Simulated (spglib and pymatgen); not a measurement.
# Dy3GaNiS7: one structure

The cell below is in an arbitrary setting: basis, origin, orientation and order of atoms are not standard.

```xyz
24
Lattice="-8.7497 -15.0747 2.7599 -3.5193 -10.1990 -3.5662 2.0768 0.4982 9.3052" Properties=species:S:1:pos:R:3 pbc="T T T"
Dy    -6.4820   -16.6801     7.6487
Dy    -8.0424   -17.2811     2.5201
Dy    -5.4309   -11.2977     2.5348
Dy    -4.9145   -11.4004     6.7115
Dy    -2.7830    -8.7394    -1.4075
Dy    -1.9406    -4.7646     3.7026
Ga    -0.4378    -4.6599     7.9527
Ga   -10.4216   -24.1047     6.3243
Ni    -4.4002   -11.4965    -0.5924
Ni    -7.7367   -18.7847     5.4402
S     -4.2379    -9.4624     0.8908
S      0.8553    -0.8855     7.2383
S     -2.4643    -6.5971     0.4206
S     -9.0568   -19.7265     1.1113
S     -0.2460    -2.8560     4.6926
S     -5.7372   -14.0149     7.9289
S     -5.3423   -13.0944     4.6011
S     -4.7493   -10.8987     9.3977
S     -1.1583    -3.1849     1.5085
S     -7.3290   -14.5623     2.1565
S     -0.8726    -6.0498     6.1930
S     -7.3199   -16.3250     5.0668
S     -3.0571    -7.2654     3.7791
S     -3.0734    -9.2930     7.0120
```

Task: Determine the space group and list the independent atoms.

Result: Hexagonal, point group 6, Pearson symbol hP24; the primitive cell holds 24 atoms. Sites, in one of the equivalent choices of origin:

Space group P6₃ (No. 173); a = b = 9.5472 Å, c = 6.1624 Å, α = β = 90.00°, γ = 120.00°

| atom | site | symmetry | x | y | z |
|---|---|---|---|---|---|
| Dy | 6c | 1 | 0.3749 | 0.1562 | 0.3211 |
| Ga | 2b | 3.. | 0.3333 | 0.6667 | 0.3920 |
| Ni | 2a | 3.. | 0.0000 | 0.0000 | 0.4975 |
| S | 6c | 1 | 0.5657 | 0.0857 | 0.0524 |
| S | 2b | 3.. | 0.3333 | 0.6667 | 0.0263 |
| S | 6c | 1 | 0.1311 | 0.2318 | 0.2323 |

Structure: Materials Project mp-1191163, relaxed with DFT. (spglib and pymatgen; tolerance 0.01 Å.)
